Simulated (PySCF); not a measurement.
AlF, charge +1, doublet, at a GFN2-xTB geometry (such geometries of metal compounds can be far from the true shape) (a state made from the parent by changing its charge; the spin is typed, not shown lowest). Base run: B3LYP/6-31G** (PySCF).

The PySCF input:
```python
from pyscf import gto, scf, dft

mol = gto.Mole()
mol.atom = '''
    Al   -0.00000000   -0.00000000   -0.66021497
    F     0.00000000    0.00000000    0.95364384
'''
mol.basis = '6-31g**'
mol.charge = 1
mol.spin = 1
mol.verbose = 5
mol.build()

mf = dft.UKS(mol)
mf.xc = 'b3lyp'
mf.kernel()
```

Variants of this job, named by their change:

| change | ΔE vs base (µEh) | grid points | electrons on the grid |
|---|---|---|---|
| base | 0.0 | 33448 | 21.00000 |
| grids.radi_method = gauss_chebyshev | -0.4 | 32208 | 21.00000 |
| grids.prune = off | 0.0 | 57376 | 21.00000 |
| grids.level = 7 | 1.0 | 175008 | 21.00000 |
| grids.prune = dft.gen_grid.treutler_prune | 0.3 | 30856 | 21.00000 |
| grids.atom_grid = (30, 110) | 705 | 4888 | 20.99906 |
| grids.level = 2 | 10.5 | 23496 | 20.99999 |
| grids.radi_method = delley | -0.1 | 33832 | 21.00000 |
| grids.atom_grid = (99, 590) | 1.3 | 61632 | 21.00000 |
| grids.atom_grid = (150, 974) | 1.0 | 154320 | 21.00000 |
| grids.level = 4 | 1.2 | 57528 | 21.00000 |

Open shells are given as the SCF converged; they aren't shown to be the lowest states, and a large step between rows can be another state.
